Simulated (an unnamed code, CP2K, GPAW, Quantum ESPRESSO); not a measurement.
**One structure in several programs: the (001) slab of NbP (cut from a parent of space group no. 109; 8 atoms in the cell)**

Self-consistent single point, at a second geometry (lattice scaled in the plane by 0.98). First geometry:

```
CELL_PARAMETERS angstrom
      3.34985     0.00000     0.00000
      0.00000     3.34985     0.00000
      0.00000     0.00000    22.52880
ATOMIC_POSITIONS crystal
  Nb 0.49683 0.50577 0.73206
  Nb 0.48614 0.01337 0.35129
  Nb 0.00133 0.01099 0.48011
  Nb 0.02226 0.47526 0.60744
  P  0.99455 0.00576 0.26874
  P  0.51271 0.99781 0.64722
  P  0.48057 0.50007 0.52183
  P  0.00560 0.49097 0.39131
```

Shared settings, as the unnamed code writes them: kpoints.mp_grid.grid = 4 4 1; scf.occupations.method = fermi_dirac; scf.occupations.width = 0.05 eV. Potentials and cutoffs stand in the table.

```csv
code,model,ΔF from the first geometry (meV/atom),largest force (eV/Å),cutoff
Quantum ESPRESSO,"PBE, PseudoDojo standard norm-conserving (PBE) pseudopotentials",-4.5,1.835,85 Ry
CP2K,"PBE, GPW, DZVP-MOLOPT-PBE-GTH basis, GTH-PBE potentials (POTENTIAL_UZH)",0.6,1.862,grid 500 Ry
GPAW,"PBE, GPAW PAW datasets PBE (gpaw-data 1.0.1)",-5.9,1.846,550 eV
unnamed code,"PBE, default PAW files",-4.8,1.837,420 eV
```

Size of the force on each atom (eV/Å): Sizes of forces hide their directions.

| code | Nb1 | Nb2 | Nb3 | Nb4 | P5 | P6 | P7 | P8 |
|---|---|---|---|---|---|---|---|---|
| Quantum ESPRESSO | 0.900 | 1.356 | 0.935 | 1.568 | 0.377 | 1.835 | 1.188 | 1.809 |
| CP2K | 0.815 | 1.432 | 0.948 | 1.602 | 0.450 | 1.843 | 1.215 | 1.862 |
| GPAW | 0.933 | 1.354 | 0.942 | 1.572 | 0.361 | 1.846 | 1.195 | 1.814 |
| unnamed code | 0.911 | 1.357 | 0.930 | 1.563 | 0.369 | 1.837 | 1.185 | 1.806 |

On the unnamed code's run: spin polarisation is off. The two faces of this cut differ, and no dipole correction was used.

The spread over the programs that give each value: ΔF from the first geometry within 6.5 meV/atom; largest force within 0.027 eV/Å.

CP2K uses small atom-centred bases, whose incompleteness enters pressures, forces and empty levels differently from a plane-wave cutoff. In the force vectors, CP2K (by 0.107) lies more than 0.08 eV/Å from the median of the plane-wave programs.

The shared mesh is coarse (it stands for a supercell whose shortest vector is 13 Å), so the values are not converged in it.

The starting cell comes from a database of computed structures (which also holds hypothetical and non-ambient phases and stackings), without a prior relaxation at this level. The slab is cut from that crystal, and its faces are unrelaxed. Its atoms were displaced at random. For this run, on top of that: lattice scaled in the plane by 0.98.

Keys are those of the unnamed code.
